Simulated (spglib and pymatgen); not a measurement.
**Ca2Si3Ag structure problem**

```cif
data_Ag8Ca16Si24
_chemical_formula_sum 'Ca16 Si24 Ag8'
_space_group_name_H-M_alt 'Fmmm'
_space_group_IT_number 69
_space_group_name_Hall '-F 2 2'
_cell_length_a 8.28998
_cell_length_b 8.67584
_cell_length_c 14.35664
_cell_angle_alpha 90.000
_cell_angle_beta 90.000
_cell_angle_gamma 90.000
loop_
_atom_site_label
_atom_site_type_symbol
_atom_site_symmetry_multiplicity
_atom_site_Wyckoff_symbol
_atom_site_fract_x
_atom_site_fract_y
_atom_site_fract_z
_atom_site_occupancy
Ca1 Ca 8 f 0.25000 0.25000 0.25000 1
Ca2 Ca 8 h 0.00000 0.24742 0.00000 1
Si1 Si 16 n 0.24399 0.00000 0.08090 1
Si2 Si 8 i 0.00000 0.00000 0.16200 1
Ag1 Ag 8 i 0.00000 0.00000 0.33339 1
```

List the strongest reflections for Cu Kα radiation (λ = 1.54184 Å).

Simulated powder pattern, Cu Kα, λ = 1.54184 Å (kinematic, ideal powder, no thermal factors, no anomalous dispersion; the 30 strongest lines at most, above 1 %, up to 2θ = 90°):

```
2θ (°)  d (Å)  I/Imax (%)          hkl
------  -----  ----------  -----------
12.33   7.178         6.6        (002)
16.02   5.531          15        (111)
20.47   4.338          21        (020)
21.44   4.145         9.5        (200)
23.79   3.740          30        (113)
23.97   3.713         3.1        (022)
29.81   2.997         8.6        (220)
32.37   2.765         100  (222)+(024)
33.40   2.682         3.1        (131)
34.64   2.590         7.0  (115)+(311)
37.59   2.393         2.3        (006)
37.94   2.372         8.6        (133)
39.05   2.307         8.3        (313)
39.16   2.300         2.7        (224)
41.64   2.169          19        (040)
43.18   2.095         3.1        (026)
43.68   2.072          49  (206)+(400)
45.86   1.979         3.5  (135)+(331)
47.30   1.922         2.3        (240)
48.70   1.870          12  (226)+(420)
49.43   1.844         3.8        (333)
55.40   1.658          19  (424)+(028)
57.59   1.601         2.7        (153)
61.93   1.498          33  (246)+(440)
70.17   1.341         9.1  (262)+(064)
73.08   1.295          16  (622)+(428)
80.23   1.197         5.0        (606)
80.24   1.196         2.5     (0 0 12)
81.10   1.186         2.8  (266)+(460)
86.42   1.126         5.2  (464)+(068)
```

The structure is the DFT-relaxed one (GGA, GGA+U or r2SCAN) of Materials Project entry mp-29570. Worked out with spglib and pymatgen to 0.01 Å.
